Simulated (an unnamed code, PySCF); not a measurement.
Molecule: sum formula H₄SiO₃Br (charge +1, singlet). It need not be the lowest isomer of its formula. 
Geometry from a B3LYP-D3(BJ)/def2-TZVP (unnamed code) optimisation:
```
Si
O 1 1.5980
H 2 0.9630 1 125.22
O 1 1.5980 2 118.50 3 -114.43
H 4 0.9630 1 125.22 2 114.43
O 1 1.8099 2 95.60 3 146.09
H 6 0.9733 1 119.51 2 132.11
H 6 0.9733 7 112.09 1 147.21
Br 1 2.1568 2 116.36 3 31.97
```
Charge +1, spin multiplicity 1.

Total electronic energies in hartree. Cores are frozen in the correlated levels unless marked. No spin-orbit coupling. The frozen core is the preceding noble-gas configuration, with the filled d and f shells of earlier blocks. No relativistic terms. CBS(X,Y): correlation extrapolated as X^-3; Hartree-Fock from the larger set. [CCSD(T)-MP2]/basis is that difference in the basis named.

| level | program | energy (Eh) |
|---|---|---|
| HF/def2-SVP | unnamed code | -3087.60708 |
| HF/def2-TZVPP | unnamed code | -3088.33246 |
| HF-D4/def2-TZVPD | PySCF + dftd4 | -3088.35424 |
| revPBE-D3(BJ)/def2-TZVPD | unnamed code + dftd3 | -3091.40864 |
| B3LYP/def2-TZVPD | unnamed code | -3091.80185 |
| PBE0-D3(BJ)/def2-TZVPD | unnamed code + dftd3 | -3091.10509 |
| PBE0-D4/def2-TZVPD | unnamed code + dftd4 | -3091.10487 |
| PBE0/def2-QZVPP | unnamed code | -3091.17744 |
| BHLYP-D4/def2-TZVPD | unnamed code + dftd4 | -3091.65162 |
| TPSSh-D4/def2-TZVPD | PySCF + dftd4 | -3091.68403 |
| r2SCANh-D4/def2-TZVPD | unnamed code + dftd4 | -3091.59703 |
| r2SCAN0-D4/def2-TZVPD | unnamed code + dftd4 | -3091.57473 |
| M06-2X/def2-TZVPD | PySCF | -3091.69562 |
| HSE06/def2-TZVPD | unnamed code | -3091.08672 |
| CAM-B3LYP/def2-TZVPD | unnamed code | -3091.82051 |
| LC-wPBE-D4/def2-TZVPD | unnamed code + dftd4 | -3091.19104 |
| B2GP-PLYP-D3(BJ)/def2-TZVPD | unnamed code + dftd3 | -3090.85955 |
| B2PLYP/def2-TZVPD | unnamed code | -3091.07759 |
| RI-MP2/def2-QZVPP | unnamed code | -3089.47757 |
| SCS-MP2/def2-TZVPP | unnamed code | -3089.30185 |
| CCSD/6-31G | unnamed code | -3088.09422 |
| CCSD/def2-TZVPP | unnamed code | -3089.34662 |
| RI-MP2/CBS(def2-TZVPP,def2-QZVPP)+[CCSD(T)-MP2]/def2-TZVPP | unnamed code | -3089.6016 |

Totals of different functionals don't rank their quality; only differences between species are comparable.
